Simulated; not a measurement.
**NaNbSe3 (built on the sites of a database entry of NaNbO3): following an unstable mode**

Wanted: the energy along a soft mode of NaNbSe3 (built on the sites of a database entry of NaNbO3) and the structure at the end.

Method: DFT PBEsol, scalar-relativistic, plane waves, PAW.

The structure was built from a prototype and need not be the compound's stable phase.

### 1. The starting structure

It takes space group Pm-3m (No. 221, cubic). The conventional cell has a = 5.032 Å, b = 5.032 Å, c = 5.032 Å, α = 90.00°, β = 90.00°, γ = 90.00°. Na has 12 Se at 3.56 Å nearest. Nb has 6 Se at 2.52 Å nearest. Nearest to Se lie 2 Nb at 2.52 Å and 4 Na at 3.56 Å. Farther neighbours and most contacts between anions are not listed.

### 2. Response at finite wavevector

The cell comes from relaxations at this level that are not shown. Stability and thermal properties need the whole zone. Linear response on a 2×2×2 q mesh gives force constants as far as a supercell of that size would.

Input file input.yaml:

```yaml
crystal:
  lattice:
    - [5.0315559458, 0.0, 0.0]
    - [0.0, 5.0315559458, 0.0]
    - [0.0, 0.0, 5.0315559458]
  atoms:
    - { symbol: Na, position: [0.0, 0.0, 0.0] }
    - { symbol: Nb, position: [0.5, 0.5, 0.5] }
    - { symbol: Se, position: [0.5, 0.5, 0.0] }
    - { symbol: Se, position: [0.0, 0.5, 0.5] }
    - { symbol: Se, position: [0.5, 0.0, 0.5] }
kpoints:
  mp_grid: { grid: [8, 8, 8] }
hamiltonian:
  xc: pbesol
scf:
  occupations: { method: methfessel_paxton, width: 0.2 }
output:
  eigenvalues: true
phonons:
  method: dfpt
  qmesh: [2, 2, 2]
  temperatures: { t_max: 1000, t_step: 50 }
  qpath:
    path:
      - [[0.0, 0.0, 0.0], [0.0, 0.5, 0.0], [0.5, 0.5, 0.0], [0.0, 0.0, 0.0], [0.5, 0.5, 0.5], [0.0, 0.5, 0.0]]
      - [[0.5, 0.5, 0.5], [0.5, 0.5, 0.0]]
    npoints: 10
```

Command:

```bash
> dft run input.yaml --threads 8 --pin off --max-ram 14336MiB --backend cpu --events-out ev --progress --plain --runs-dir out
```

Numbers of over 12 decimals in the logs are rounded to 6 here.

What it wrote:

```text
Engine: dft, aarch64-unknown-linux-gnu
Pseudopotentials: kind: paw
Pseudopotential: Na, paw, valence charge 9, recommended cutoff 420 eV (normal), Na.paw
Pseudopotential: Nb, paw, valence charge 13, recommended cutoff 420 eV (normal), Nb.paw
Pseudopotential: Se, paw, valence charge 16, recommended cutoff 420 eV (normal), Se.paw
Functional definition: PBEsol
  exchange = pbesol_x
  correlation = pbesol_c
Crystal: 5 atoms, lattice volume = 127.382 Å³
Basis set: ecut = 420 eV, 2517 PW (Γ), exchange–correlation on 72×72×72 points (8 copies of the dense FFT grid, shifted against one another)
Bands: 42, of which v1, the nominal top of the filled ones, is band 35 counted from 1 (34 counted from 0)
Symmetry: 48 space group operations
k-points: 35 of 512
Non-local potential: Na, projectors of the file, l = 0: 3, l = 1: 2, l = 2: 1
Non-local potential: Nb, projectors of the file, l = 0: 3, l = 1: 2, l = 2: 2, l = 3: 1
Non-local potential: Se, projectors of the file, l = 0: 2, l = 1: 2, l = 2: 3, l = 3: 1
PAW form: soft (Blöchl's): semilocal exchange-correlation on the pseudo side does not see the compensation charge
PAW frozen core: Na, regenerated for the run's functional, and the local potential with it (the file was generated under x = pbe(κ = 0.804, μ = 0.219515), c = pbe(β = 0.066725))
PAW frozen core: Nb, regenerated for the run's functional, and the local potential with it (the file was generated under x = pbe(κ = 0.804, μ = 0.219515), c = pbe(β = 0.066725))
PAW frozen core: Se, regenerated for the run's functional, and the local potential with it (the file was generated under x = pbe(κ = 0.804, μ = 0.219515), c = pbe(β = 0.066725))
PAW one-centre angular grid: Na, 110 points (default); XC on 64 Gauss nodes
PAW one-centre angular grid: Nb, 590 points (default); XC on 64 Gauss nodes
PAW one-centre angular grid: Se, 590 points (default); XC on 64 Gauss nodes
Initial density: superposition of atomic densities (neutral atoms: chi_scale 0, normalization atom), corrected by the library's trained network
Initial wavefunctions: pseudopotential atomic-orbital guess
Functional: x = pbesol(κ = 0.804, μ = 0.123457), c = pbesol(β = 0.046)
SCF iter   1: F=—  HF=-22246.976833 eV  |F-HF|=—  |Δ(HF+E_count)|=         —  Δρ=2.46e-3  dr2=9.65e-3  ethr=1.77e-3  ⟨swp⟩=5.9  Hψ=5148  notcnv=0
preconditioner: auto → LDOS  [metal: Δε(μ)=0.008 eV  Ē_g=8.078 eV  σ=0.200 eV  W_gap=0.03  n_scr=26 (ndim 8)  ℏωp=16.1 eV  f_vac=0.147  D(μ)=4.97/eV (n_scr^D=32)  β→1.0]
SCF iter   2: F=—  HF=-22246.977673 eV  |F-HF|=—  |Δ(HF+E_count)|=   8.39e-4  S|Δr|=    0.00e0  Δρ=1.16e-3  dr2=1.24e-3  ethr=1.38e-5  ⟨swp⟩=2.0  Hψ=2987  notcnv=0
SCF iter   3: F=—  HF=-22246.976836 eV  |F-HF|=—  |Δ(HF+E_count)|=   8.37e-4  S|Δr|=    0.00e0  Δρ=4.29e-4  dr2=4.11e-4  ethr=1.78e-6  ⟨swp⟩=2.0  Hψ=2620  notcnv=0
SCF iter   4: F=—  HF=-22246.976734 eV  |F-HF|=—  |Δ(HF+E_count)|=   1.02e-4  S|Δr|=    0.00e0  Δρ=1.18e-4  dr2=2.23e-5  ethr=5.87e-7  ⟨swp⟩=2.0  Hψ=2576  notcnv=0
SCF iter   5: F=—  HF=-22246.976740 eV  |F-HF|=—  |Δ(HF+E_count)|=   5.70e-6  S|Δr|=    0.00e0  Δρ=2.19e-5  dr2=4.21e-7  ethr=3.19e-8  ⟨swp⟩=2.0  Hψ=1846  notcnv=0
SCF iter   6: F=—  HF=-22246.976743 eV  |F-HF|=—  |Δ(HF+E_count)|=   2.60e-6  S|Δr|=    0.00e0  Δρ=9.47e-6  dr2=5.10e-8  ethr=6.01e-10  ⟨swp⟩=2.0  Hψ=2627  notcnv=0
SCF iter   7: F=—  HF=-22246.976743 eV  |F-HF|=—  |Δ(HF+E_count)|=   2.27e-8  S|Δr|=    0.00e0  Δρ=1.44e-6  dr2=3.45e-9  ethr=7.28e-11  ⟨swp⟩=2.0  Hψ=2568  notcnv=0
SCF iter   8: F=—  HF=-22246.976743 eV  |F-HF|=—  |Δ(HF+E_count)|=   1.80e-9  S|Δr|=    0.00e0  Δρ=1.75e-7  dr2=3.29e-11  ethr=4.93e-12  ⟨swp⟩=2.0  Hψ=1748  notcnv=0
SCF iter   9: F=-22246.976743 eV  HF=-22246.976743 eV  |F-HF|=7.28e-12  |Δ(HF+E_count)|=  2.91e-11  S|Δr|=    0.00e0  Δρ=1.49e-8  dr2=1.47e-13  ethr=1.00e-12  ⟨swp⟩=8.0  Hψ=6449  notcnv=0
SCF 1 converged in 9 iterations: F = -22246.976743 eV  dr2 = 1.47e-13
  greatest PAW one-centre occupation: 1.000 electrons in one spin orbital (limit 2), on the Se atom at site 4 (counted from 0), in its partial waves of l = 2
Initial density: read from a saved state, or passed on in memory by an earlier SCF of this step, an earlier step, the calling program or the single point that the run made first
iter 1 solved again at ethr=2.37e-7 eV; its pass at ethr=3.10e-3 eV (dr2=1.66e-4 eV) is discarded
SCF iter   1: F=—  HF=-22246.976742 eV  |F-HF|=—  |Δ(HF+E_count)|=         —  Δρ=5.99e-7  dr2=6.92e-10  ethr=2.37e-7  ⟨swp⟩=3.0  Hψ=8626  notcnv=0
eigensolver tolerance schedule: the retry pair's looser diagonalisation over-reported the residual by 239551.07 of it (diagonalisation noise at an unbounded share of the residual, at the tolerance the schedule requests for it); recorded, not acted on — ethr = c·dr2/N_el stays at c = 1.0e-1
preconditioner: auto → LDOS  [metal: Δε(μ)=0.002 eV  Ē_g=8.079 eV  σ=0.200 eV  W_gap=0.01  n_scr=26 (ndim 8)  ℏωp=16.1 eV  f_vac=0.143  D(μ)=5.04/eV (n_scr^D=32)  β→1.0]
SCF iter   2: F=—  HF=-22246.976743 eV  |F-HF|=—  |Δ(HF+E_count)|=   2.77e-7  S|Δr|=    0.00e0  Δρ=6.21e-7  dr2=5.89e-10  ethr=1.00e-12  ⟨swp⟩=4.0  Hψ=4286  notcnv=0
SCF iter   3: F=—  HF=-22246.976743 eV  |F-HF|=—  |Δ(HF+E_count)|=  4.47e-10  S|Δr|=    0.00e0  Δρ=3.54e-7  dr2=2.52e-10  ethr=1.00e-12  ⟨swp⟩=2.0  Hψ=2631  notcnv=0
SCF iter   4: F=—  HF=-22246.976743 eV  |F-HF|=—  |Δ(HF+E_count)|=  2.55e-11  S|Δr|=    0.00e0  Δρ=2.31e-7  dr2=9.87e-11  ethr=1.00e-12  ⟨swp⟩=1.0  Hψ=1470  notcnv=0
SCF iter   5: F=—  HF=-22246.976743 eV  |F-HF|=—  |Δ(HF+E_count)|=  1.46e-11  S|Δr|=    0.00e0  Δρ=1.51e-7  dr2=4.34e-11  ethr=1.00e-12  ⟨swp⟩=1.0  Hψ=1470  notcnv=0
SCF iter   6: F=—  HF=-22246.976743 eV  |F-HF|=—  |Δ(HF+E_count)|=  7.28e-12  S|Δr|=    0.00e0  Δρ=9.83e-8  dr2=1.83e-11  ethr=1.00e-12  ⟨swp⟩=1.0  Hψ=1470  notcnv=0
SCF iter   7: F=-22246.976743 eV  HF=-22246.976743 eV  |F-HF|=1.09e-11  |Δ(HF+E_count)|=  7.28e-12  S|Δr|=    0.00e0  Δρ=4.29e-8  dr2=3.49e-12  ethr=1.00e-12  ⟨swp⟩=2.7  Hψ=3011  notcnv=0
SCF 2 converged in 7 iterations: F = -22246.976743 eV  dr2 = 3.49e-12
  greatest PAW one-centre occupation: 1.000 electrons in one spin orbital (limit 2), on the Se atom at site 2 (counted from 0), in its partial waves of l = 2
phonons: the bands overlap, so this run is a metal and interpolates without the dipole-dipole term. If the crystal is really an insulator or semiconductor, its LO-TO splitting is missing
NSCF: frozen V_eff on 35 k-points
WARN: eigensolver did not converge (k=30): 1 band(s) unlocked after 20 sweeps at ethr=1.10e-12 eV (storage-precision floor; scheduled 1.00e-12 eV) (lowest unlocked band 41, counted from 0; max residual 6.64e-6 eV among the unlocked bands, 6.64e-6 eV over every band; other slots of this pass that fall short are told together in one closing line; warning suppressed until the next SCF loop or pass starts)
NSCF: frozen V_eff on 125 k-points
DFPT response loops at q = (0, 0, 0) (fractional): preconditioner auto → Kerker (q_TF=auto, 2.469 Å⁻¹) (partly filled bands, converged f_vac=0.143); β = 1.00, the filter's whole step (`scf.mixing.beta` (0.50) is not read by the response loops under this deck's `scf.mixing.preconditioner`; to damp them name `kerker` or `kerker_dos`, under which they read `scf.mixing.beta`, and type it under 1.00, their step now; both keys bind the ground state too); Broyden in place of MSR1
NSCF: frozen V_eff on 250 k-points
DFPT response loops at q = (0, 0, -0.5) (fractional): mixed as the last ones told, above
NSCF: frozen V_eff on 250 k-points
DFPT response loops at q = (0, -0.5, -0.5) (fractional): mixed as the last ones told, above
NSCF: frozen V_eff on 250 k-points
DFPT response loops at q = (-0.5, -0.5, -0.5) (fractional): mixed as the last ones told, above
SCF converged after 9 iterations
Stability not checked: this state was not tested for a lower state beside it, because cold or Methfessel-Paxton smearing, or corrected tetrahedra, fill the levels in a way that the test cannot read (fill_not_monotonic; see scf.lower_state_search)
Free energy (F): -22246.976743 eV
Harris-Foulkes:  -22246.976743 eV  (|F-HF|=7.28e-12)
Internal energy: -22246.950603 eV  (E = F + TS)
E sigma→0 (E₀):  -22246.970208 eV
Entropy (-TS):   -0.026140 eV (-5.228 meV/atom)
Fermi energy:    7.473082 eV
--- Per-component energies (eV) ---
  E_band       = -1579.137700
  E_kinetic    = 871.490773
  E_local      = -10358.545389  (includes V_loc(G=0)·N_el)
  E_nonlocal   = -1543.478795
  E_hartree    = 4749.792193
  E_xc         = -522.748961
  E_vxc        = -556.220468  (∫ρ·V_xc dr)
  E_paw        = -8873.308568  (= ΣΔE_a)
  E_vpaw       = 508.033610  (= ΣTr[D̂ρ^β])
  E_aug_tail   = -0.001818  (compensation charges beyond the density's cutoff)
  E_ewald      = -6573.418793
  E_core_change = 3.268754  (= ΣΔE_core)
  E_smearing   = -0.026140  (= −TS)
  E_closure    = -0.000000  (closes the sum)
  Σ components = -22246.976743   (vs F -22246.976743, Δ=0.00e0)
--- Band table (eV; the first three rows and the last of 35) ---
  k-point 0: bands = [... 31 lower, 6.2745, 6.5896, 6.5896, 6.5896, 7.0050, 7.0050, 7.0050, 8.5816, ... 3 higher]
  k-point 1: bands = [... 31 lower, 6.1899, 6.3196, 6.5955, 6.7307, 6.7307, 7.4733, 7.4733, 8.5866, ... 3 higher]
  k-point 2: bands = [... 31 lower, 5.4275, 6.0014, 6.6098, 6.7628, 6.7628, 8.2445, 8.2445, 8.5965, ... 3 higher]
  k-point 34: bands = [... 31 lower, 2.8905, 7.7473, 7.7473, 7.7473, 9.1750, 9.1750, 9.1750, 9.5391, ... 3 higher]
--- Phonons (Γ-DFPT): 4 representative perturbations + reference (Σ response iterations 12) ---
  ASR residual: 4.183e-5 → 0.000e0 eV/Å²; symmetrization residual: 9.539e-6 eV/Å²
  ASR residual per site (eV/Å²): 1.21e-8 4.18e-5 2.55e-5 2.55e-5 2.55e-5
  Γ frequencies (cm⁻¹): -41.73 -41.73 -41.73 0.00 0.00 0.00 43.75 43.75 43.75 55.67 55.67 55.67 232.82 232.82 232.82
--- Phonons (arbitrary-q DFPT): 4 irreducible q on the 2×2×2 mesh ---
  q = [0.0000, 0.0000, 0.0000] (star 1, of the zone-centre solve; hermiticity 1.64e-6, symmetrization 5.23e-12): -41.73 -41.73 -41.73 -0.00 -0.00 -0.00 43.75 43.75 43.75 55.67 55.67 55.67 232.82 232.82 232.82
  q = [0.0000, 0.0000, -0.5000] (star 3, 9 solved perturbations in 975 linear systems a pass and spin channel, the states on 125 of 512 k-point pairs; hermiticity 5.54e-7, symmetrization 1.44e-12): -36.88 -36.88 -31.17 -31.17 -21.17 46.92 46.92 58.36 82.46 82.94 82.94 185.25 229.35 229.35 247.37
  q = [0.0000, -0.5000, -0.5000] (star 3, 9 solved perturbations in 975 linear systems a pass and spin channel, the states on 125 of 512 k-point pairs; hermiticity 1.01e-6, symmetrization 6.66e-13): -58.50 -53.23 -35.86 -35.86 -33.14 48.18 72.88 72.88 81.83 81.83 122.08 185.56 185.56 226.14 268.28
  q = [-0.5000, -0.5000, -0.5000] (star 1, 4 solved perturbations in 350 linear systems a pass and spin channel, the states on 125 of 512 k-point pairs; hermiticity 5.12e-7, symmetrization 1.73e-11): -140.74 -140.74 -58.44 -58.44 -58.44 -31.11 -31.11 -31.11 120.34 120.34 120.34 183.16 183.16 183.16 286.12
  sum rule: each row above includes the acoustic sum rule's correction from the zone centre's row sums; it moved no ω² by more than (0.35 cm⁻¹)²
  mesh force constants: q→R imaginary residual 2.21e-18; ASR residual 4.183e-5 → 0.000e0 eV/Å²; symmetrization residual 1.066e-14 eV/Å²
  interpolated dispersion: 62 rows × 15 modes
  density of states and harmonic sums: on the 12×12×12 q-mesh, interpolated from the force constants of a 2×2×2 supercell (no non-analytic term)
  largest difference from the sums on the solved wave vectors: F 2.14e-1 eV, S 2.77e-4 and C_V 6.52e-5 eV/K
  zero-point energy: 0.079328 eV/cell   skipped modes (ω ≤ 0): 416, of them read as no rigid motion or as one in doubt: 413 (4.766e0 modes/cell left out, lowest -140.74 cm⁻¹)   left out of the sums: 3.18e-1 of the cell's modes: C_V's classical limit lies that fraction below 3 k_B per atom; for a crystal, a wire or a layer, F and S can be off by more, and a phonons.interpolated_qmesh denser along its periods is the remedy for the sampling
```

Run time: 6.2 min. Hardware: 8 threads of Arm Neoverse N1, shared host; peak memory 2 GiB; 47 min of CPU time.

In the SCF lines HF is the Harris–Foulkes energy and dr2 the Hartree energy of the density residual, in eV; the loop may stop once dr2 is under the threshold and the program's other checks hold. Hψ counts applications of the Hamiltonian.

Numbers from this step:

- volume per atom: 25.48 Å³
- gap on the k-mesh: 0 eV
- sum-rule residual before enforcement: 4.18e-5 eV/Å²
- lowest frequency on the path: -140.7 cm⁻¹
- point group: m-3m
- highest frequency on the path or at a solved wavevector: 288.2 cm⁻¹
- highest optical mode at the zone centre (no LO-TO term): 232.8 cm⁻¹
- lowest optical zone-centre mode: -41.73 cm⁻¹
- lowest mode on the q mesh (acoustic modes at Γ apart): -140.7 cm⁻¹

Frequencies (cm⁻¹) solved at each irreducible wavevector; negative means imaginary. Frequencies by wavevector, by row:

| q in reciprocal lattice units | star | mode 1 | mode 2 | mode 3 | mode 4 | mode 13 | mode 14 | mode 15 |
| --- | --- | --- | --- | --- | --- | --- | --- | --- |
| 0 0 0 | 1 | -41.7 | -41.7 | -41.7 | 0 | 232.8 | 232.8 | 232.8 |
| 0 0 -0.5 | 3 | -36.9 | -36.9 | -31.2 | -31.2 | 229.3 | 229.3 | 247.4 |
| 0 -0.5 -0.5 | 3 | -58.5 | -53.2 | -35.9 | -35.9 | 185.6 | 226.1 | 268.3 |
| -0.5 -0.5 -0.5 | 1 | -140.7 | -140.7 | -58.4 | -58.4 | 183.2 | 183.2 | 286.1 |

Interpolated from a 2×2×2 q mesh. The phonon branches at the labelled points (cm⁻¹):

| point | branch 1 | branch 2 | branch 3 | branch 4 | branch 12 | branch 13 | branch 14 | branch 15 |
| --- | --- | --- | --- | --- | --- | --- | --- | --- |
| Γ | -42 | -42 | -42 | 0 | 56 | 233 | 233 | 233 |
| halfway | -40 | -40 | -32 | -12 | 133 | 231 | 231 | 240 |
| X | -37 | -37 | -31 | -31 | 185 | 229 | 229 | 247 |
| halfway | -43 | -38 | -36 | -35 | 174 | 185 | 228 | 267 |
| M | -58 | -53 | -36 | -36 | 186 | 186 | 226 | 268 |
| halfway | -39 | -38 | -36 | -26 | 135 | 200 | 230 | 260 |
| Γ | -42 | -42 | -42 | 0 | 56 | 233 | 233 | 233 |
| halfway | -40 | -38 | -38 | -25 | 136 | 191 | 191 | 279 |
| R | -141 | -141 | -58 | -58 | 183 | 183 | 183 | 286 |
| halfway | -43 | -39 | -37 | -34 | 156 | 182 | 185 | 285 |
| X | -37 | -37 | -31 | -31 | 185 | 229 | 229 | 247 |
| jump to R | -141 | -141 | -58 | -58 | 183 | 183 | 183 | 286 |
| halfway | -94 | -58 | -34 | -34 | 162 | 184 | 184 | 287 |
| M | -58 | -53 | -36 | -36 | 186 | 186 | 226 | 268 |

Symmetry leaves 4 wavevectors to solve. The lowest mode among them, the acoustic zeros apart, lies at q = (-0.5, -0.5, -0.5) and is imaginary, 140.7i cm⁻¹, so the energy falls along it.

### 3. The mode frozen in, largest atomic shift 0 Å

The mode followed lies at q = (-0.5, -0.5, -0.5) with frequency 140.7i cm⁻¹ and is 2-fold degenerate, the softest among the wavevectors solved. At small amplitude the distorted cell has space group no. 69 by a symmetry search on the positions. The undistorted cell that holds it gives the zero of energy on the same k mesh.

System of this step: NaNbSe3 (built on the sites of a database entry of NaNbO3). The structure is cubic, space group Pm-3m (No. 221). Conventional cell: a = 5.032 Å, b = 5.032 Å, c = 5.032 Å, α = 90.00°, β = 90.00°, γ = 90.00°. Nearest to Na lie 12 Se at 3.56 Å. Nb has 6 Se at 2.52 Å nearest. Se has 2 Nb at 2.52 Å and 4 Na at 3.56 Å nearest. Farther neighbours and most contacts between anions are not listed.

Input file input.yaml:

```yaml
crystal:
  lattice:
    - [5.0315559458, 5.0315559458, 0.0]
    - [5.0315559458, 0.0, 5.0315559458]
    - [5.0315559458, 0.0, -5.0315559458]
  atoms:
    - { symbol: Na, position: [0.0, 0.0, 0.0] }
    - { symbol: Na, position: [0.0, 0.5, 0.5] }
    - { symbol: Nb, position: [0.5, 0.25, 0.75] }
    - { symbol: Nb, position: [0.5, 0.75, 0.25] }
    - { symbol: Se, position: [0.5, 0.0, 0.0] }
    - { symbol: Se, position: [0.5, 0.5, 0.5] }
    - { symbol: Se, position: [0.5, 0.0, 0.5] }
    - { symbol: Se, position: [0.5, 0.5, 0.0] }
    - { symbol: Se, position: [0.0, 0.5, 0.0] }
    - { symbol: Se, position: [0.0, 0.0, 0.5] }
kpoints:
  mp_grid: { grid: [8, 8, 8] }
hamiltonian:
  xc: pbesol
scf:
  occupations: { method: methfessel_paxton, width: 0.2 }
output:
  forces: true
  stress: true
  eigenvalues: true
```

What it wrote:

```text
[...]
Crystal: 10 atoms, lattice volume = 254.763 Å³
Basis set: ecut = 420 eV, 4957 PW (Γ), exchange–correlation on 96×96×96 points (8 copies of the dense FFT grid, shifted against one another)
Bands: 84, of which v1, the nominal top of the filled ones, is band 70 counted from 1 (69 counted from 0)
Symmetry: 96 space group operations
[...]
k-points: 29 of 512
[...]
k-point 0: bands = [... 66 lower, 6.5872, 7.0051, 7.0051, 7.0051, 7.7470, 7.7470, 7.7470, 8.5785, ... 10 higher]
  k-point 1: bands = [... 66 lower, 6.7092, 7.1039, 7.1039, 7.1826, 7.6128, 7.6128, 7.6721, 8.9023, ... 10 higher]
  k-point 2: bands = [... 66 lower, 6.4665, 7.2773, 7.2773, 7.4359, 7.4710, 7.5734, 7.5734, 8.7492, ... 10 higher]
  k-point 28: bands = [... 66 lower, 5.7543, 5.7543, 6.8385, 6.8385, 8.2689, 8.2689, 8.9495, 8.9495, ... 10 higher]
[key lines of the parts left out:]
SCF converged after 6 iterations
Free energy (F): -44494.007856 eV
Fermi energy:    7.468894 eV
P = ⅓ Tr σ = -0.0810 GPa (-0.810 kbar)
```

It took 7.1 s on 8 threads; peak memory 1.4 GiB.

This step gave:

```
pressure                         : -0.08098 GPa
energy from the undistorted cell : 0 meV/atom
```

The run ends at a pressure of -0.08 GPa.

### 4. The mode frozen in, largest atomic shift 0.04 Å

The atoms are moved along the unstable eigenvector, the largest shift by 0.04 Å, with the cell fixed.

Input file input.yaml:

```yaml
crystal:
  lattice:
    - [5.0315559458, 5.0315559458, 0.0]
    - [5.0315559458, 0.0, 5.0315559458]
    - [5.0315559458, 0.0, -5.0315559458]
  atoms:
    - { symbol: Na, position: [0.0, 0.0, 0.0] }
    - { symbol: Na, position: [0.0, 0.5, 0.5] }
    - { symbol: Nb, position: [0.5, 0.25, 0.75] }
    - { symbol: Nb, position: [0.5, 0.75, 0.25] }
    - { symbol: Se, position: [0.5, 0.0035094637, -0.0035094637] }
    - { symbol: Se, position: [0.5, 0.4964905363, 0.5035094637] }
    - { symbol: Se, position: [0.5, -0.0039749136, 0.4960250864] }
    - { symbol: Se, position: [0.5, 0.5039749136, 0.0039749136] }
    - { symbol: Se, position: [0.0009308998, 0.4995345501, -0.0004654499] }
    - { symbol: Se, position: [-0.0009308998, 0.0004654499, 0.5004654499] }
kpoints:
  mp_grid: { grid: [8, 8, 8] }
hamiltonian:
  xc: pbesol
scf:
  occupations: { method: methfessel_paxton, width: 0.2 }
output:
  forces: true
  stress: true
  eigenvalues: true
```

What it wrote:

```text
[...]
Crystal: 10 atoms, lattice volume = 254.763 Å³
Basis set: ecut = 420 eV, 4957 PW (Γ), exchange–correlation on 96×96×96 points (8 copies of the dense FFT grid, shifted against one another)
Bands: 84, of which v1, the nominal top of the filled ones, is band 70 counted from 1 (69 counted from 0)
Symmetry: 8 space group operations
[...]
k-points: 95 of 512
[...]
k-point 0: bands = [... 66 lower, 6.5857, 7.0082, 7.0084, 7.0090, 7.7556, 7.7600, 7.7752, 8.5750, ... 10 higher]
  k-point 1: bands = [... 66 lower, 6.7102, 7.0794, 7.0965, 7.1708, 7.6280, 7.6445, 7.6975, 8.8992, ... 10 higher]
  k-point 2: bands = [... 66 lower, 6.4696, 7.2183, 7.2641, 7.4201, 7.4844, 7.5937, 7.6461, 8.7526, ... 10 higher]
  k-point 94: bands = [... 66 lower, 5.7667, 6.6257, 6.7899, 6.7912, 7.7230, 8.6054, 9.0139, 9.1225, ... 10 higher]
[key lines of the parts left out:]
SCF converged after 6 iterations
Free energy (F): -44494.011831 eV
Fermi energy:    7.474503 eV
P = ⅓ Tr σ = 0.0136 GPa (0.136 kbar)
```

It took 23 s on 8 threads; peak memory 2 GiB; 3 min of CPU time.

This step gave:

| Quantity | Value |
| --- | --- |
| pressure | 0.01360 GPa |
| energy from the undistorted cell | -0.776 meV/atom |

The energy, extrapolated to zero smearing, is -0.78 meV/atom against the undistorted cell.

The run ends at a pressure of 0.01 GPa, with forces up to 0.017 eV/Å.

(Continued in part 2 of 2.)

[Logs are printed without paths, hosts, clocks, repeated set-up lines and the standing remarks that a program may print on its own settings, such as how far it seeks lower states.]

[Hosts, paths, dates, database ids (printed as entryN), source tags and the programs' standing remarks are cut or masked in the printed files.]
